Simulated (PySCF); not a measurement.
Ga(H)(Et)(OH) (C2H7GaO), SMILES C[CH2][GaH][OH]. Atoms are numbered in the order given.

```xyz
11

Ga    -0.3596    -0.6307     0.0000
H     -1.3748    -1.8223     0.0000
C     -0.6786     1.3295     0.0000
C      0.5958     2.1810     0.0000
H     -1.3084     1.5608    -0.8775
H     -1.3084     1.5608     0.8775
H      1.2205     1.9828     0.8870
H      1.2205     1.9828    -0.8870
H      0.3716     3.2614     0.0000
O      1.3515    -1.1938     0.0000
H      2.0101    -0.4874     0.0000
```
Charge 0, spin multiplicity 1.

Coordinates come from a B3LYP-D3(BJ)/def2-SVP optimisation. The structure was generated by enumeration; whether it is a known compound was not checked. The values are those of a single conformer.

Two levels are set side by side: PBE/pcSseg-1 (PySCF) and PBE0/pcSseg-1 (PySCF). GIAO shifts against H2O (¹⁷O), TMS (¹H), TMS (¹³C) at the same level; non-relativistic, no solvent, atoms listed together averaged. Differences are taken from unrounded values.

```
quantity                PBE0
---------------------  -----
δ(¹H) of H2 (ppm)       5.67
δ(¹³C) of C3 (ppm)      13.8
δ(¹³C) of C4 (ppm)      12.5
δ(¹H) of H5, H6 (ppm)   1.01
δ(¹⁷O) of O10 (ppm)    111.6
δ(¹H) of H11 (ppm)      4.16
```

Task: What does PBE give, and how far is it from PBE0? (The exact figures need the calculation; the answer reports its results.)

Result: 
| quantity | PBE | PBE minus PBE0 |
|---|---|---|
| δ(¹H) of H2 (ppm) | 5.99 | 0.32 |
| δ(¹³C) of C3 (ppm) | 18.1 | 4.3 |
| δ(¹³C) of C4 (ppm) | 13.0 | 0.5 |
| δ(¹H) of H5, H6 (ppm) | 1.19 | 0.18 |
| δ(¹⁷O) of O10 (ppm) | 141.4 | 29.8 |
| δ(¹H) of H11 (ppm) | 4.93 | 0.77 |

Rough cost on one machine, each run with all the roots and properties that it gave: PBE0 against PBE within a factor of 2.
